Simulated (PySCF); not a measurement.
Gas-phase reaction: 5 GeH2Cl2 = 3 GeCl2 + Ge2H6 + 4 HCl

Computed with PySCF and rigid-rotor harmonic-oscillator thermochemistry at 1 bar. † marks an energy on the PBE0/def2-TZVP geometry and frequencies; other levels use their own. MP2 and CCSD(T) freeze the core. 6-31G* has spherical d functions here. All species are closed-shell singlets. Ge: all electrons, no relativistic terms. MP2 isn't extrapolated to the basis-set limit. CCSD(T) isn't extrapolated to the basis-set limit.

```csv
level,"ΔH°(298 K), kJ"
CCSD(T)/def2-SVP†,383
HF/6-31G*,(withheld)
M06-2X/def2-TZVP†,(withheld)
MP2/def2-TZVPP†,438
PBE/def2-SVP,322
PBE0/def2-QZVP†,357
PBE0/def2-TZVP,(withheld)
LDA/def2-TZVP†,(withheld)
```

### Question
Some entries are withheld; supply them.

### Answer

- HF/6-31G*, ΔH°(298 K), kJ: 440
- M06-2X/def2-TZVP†, ΔH°(298 K), kJ: 441
- PBE0/def2-TZVP, ΔH°(298 K), kJ: 372
- LDA/def2-TZVP†, ΔH°(298 K), kJ: 387
